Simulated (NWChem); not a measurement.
```
                SMILES   formula  geometry optimised at
-  -------------------  --------  ---------------------
A        F[SiH2][SiH3]    Si2H5F    PBE-D3(BJ)/def2-SVP
B              O=S(F)F      SOF2          PBE0/def2-SVP
C  C1[C@@H](OC(O1)=O)F   C3H3FO3          PBE0/def2-SVP
D   [OH][Al]([OH])[Cl]  AlH2O2Cl          PBE0/def2-SVP
```

### Question
Rank by dipole moment, lowest first, as NWChem gives it at PBE0/6-31G*. Flexible species stand in one conformer each, which need not be the lowest.

### Answer
A (1.39 D), B (1.78 D), D (2.23 D), C (4.64 D)
